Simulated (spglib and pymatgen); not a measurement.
Total pair distribution g(r) of the ideal crystal, all pairs weighted alike, broadened by a Gaussian of σ = 0.08 Å:

```
r (Å) | g(r)
      1.8 |  0.00
      1.9 | # 0.08
      2.0 | ######### 1.14
      2.1 | ############################## 3.68
      2.2 | ###################### 2.74
      2.3 | #### 0.46
      2.4 |  0.03
      2.5 | ### 0.39
      2.6 | ################# 2.14
      2.7 | ##################### 2.59
      2.8 | ###### 0.77
      2.9 | ####### 0.82
      3.0 | ############ 1.53
      3.1 | ##### 0.65
      3.2 | ## 0.26
      3.3 | ##### 0.61
      3.4 | #### 0.45
      3.5 | ######### 1.05
      3.6 | ######################### 3.05
      3.7 | ################ 2.00
      3.8 | ##### 0.58
      3.9 | #### 0.44
      4.0 | ## 0.24
      4.1 | ########## 1.20
      4.2 | ##################### 2.62
      4.3 | ############### 1.79
      4.4 | ######## 0.98
      4.5 | ######### 1.10
      4.6 | ####### 0.89
      4.7 | ########## 1.24
      4.8 | ####### 0.83
      4.9 | ### 0.38
      5.0 | # 0.17
      5.1 |  0.03
      5.2 | ## 0.20
      5.3 | ###### 0.72
      5.4 | ####### 0.81
      5.5 | ######## 0.98
      5.6 | ########## 1.29
      5.7 | ########## 1.28
      5.8 | ############ 1.50
      5.9 | ############ 1.45
      6.0 | ######### 1.14
```

Q: To which candidate does the pair distribution belong?
A) ScHCl, R-3m, hexagonal axes (No. 166), a = b = 3.4953 Å, c = 27.6950 Å, α = β = 90.00°, γ = 120.00°
B) LuHCl, R-3m, hexagonal axes (No. 166), a = b = 3.6248 Å, c = 27.5237 Å, α = β = 90.00°, γ = 120.00°
C) CaHCl, P4/nmm, origin choice 1 (No. 129), a = b = 3.8167 Å, c = 6.9028 Å, α = β = γ = 90.00°
D) EuHCl, P4/nmm, origin choice 1 (No. 129), a = b = 4.0190 Å, c = 6.9300 Å, α = β = γ = 90.00°

A: B, LuHCl, R-3m, hexagonal axes (No. 166), a = b = 3.6248 Å, c = 27.5237 Å, α = β = 90.00°, γ = 120.00°

Other candidates: CaHCl, DFT-relaxed, Materials Project mp-23859; ScHCl, DFT-relaxed, Materials Project mp-24081; EuHCl, DFT-relaxed, Materials Project mp-1070860.

Structure: Materials Project mp-23896, relaxed with DFT. Worked out with spglib and pymatgen to 0.01 Å.
